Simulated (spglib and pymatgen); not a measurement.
Total pair distribution g(r) of the ideal crystal, all pairs weighted alike, broadened by a Gaussian of σ = 0.08 Å:

```
r (Å) | g(r)
      2.5 |  0.00
      2.6 |  0.02
      2.7 | ### 0.37
      2.8 | ############# 1.85
      2.9 | ################ 2.37
      3.0 | ######### 1.35
      3.1 | ##### 0.71
      3.2 | ########### 1.68
      3.3 | ############################## 4.40
      3.4 | ###################### 3.25
      3.5 | ####### 1.08
      3.6 | ########### 1.64
      3.7 | ############ 1.72
      3.8 | ###### 0.93
      3.9 | ##### 0.68
      4.0 | ### 0.46
      4.1 | ## 0.29
      4.2 | ### 0.40
      4.3 | # 0.17
      4.4 |  0.03
      4.5 | # 0.17
      4.6 | ##### 0.76
      4.7 | ########## 1.45
      4.8 | ############ 1.70
      4.9 | ######## 1.16
      5.0 | ###### 0.83
      5.1 | ##### 0.76
      5.2 | ## 0.24
      5.3 | # 0.10
      5.4 | ### 0.48
      5.5 | ######## 1.12
      5.6 | ########## 1.49
      5.7 | ############ 1.72
      5.8 | ############ 1.79
      5.9 | ######## 1.17
      6.0 | ######## 1.21
```

### Question
To which candidate does the pair distribution belong?
A. LiYbBi, Pnma (No. 62), a = 7.7748 Å, b = 4.7653 Å, c = 8.4620 Å, α = β = γ = 90.00°
B. YbBiAu, P6₃mc (No. 186), a = b = 4.8439 Å, c = 7.7949 Å, α = β = 90.00°, γ = 120.00°
C. LiYb2Cl5, C2/c (No. 15), a = 15.1622 Å, b = 6.4864 Å, c = 7.0744 Å, α = γ = 90.00°, β = 95.45°
D. LiYbSb, Pnma (No. 62), a = 7.6618 Å, b = 4.6634 Å, c = 8.2574 Å, α = β = γ = 90.00°

### Answer
A, LiYbBi, Pnma (No. 62), a = 7.7748 Å, b = 4.7653 Å, c = 8.4620 Å, α = β = γ = 90.00°

Other candidates: LiYbSb, DFT-relaxed, Materials Project mp-1095371; LiYb2Cl5, DFT-relaxed, Materials Project mp-23421; YbBiAu, DFT-relaxed, Materials Project mp-1077471.

Coordinates from mp-1095265 of the Materials Project (computed, not measured). By spglib and pymatgen, symprec 0.01 Å.
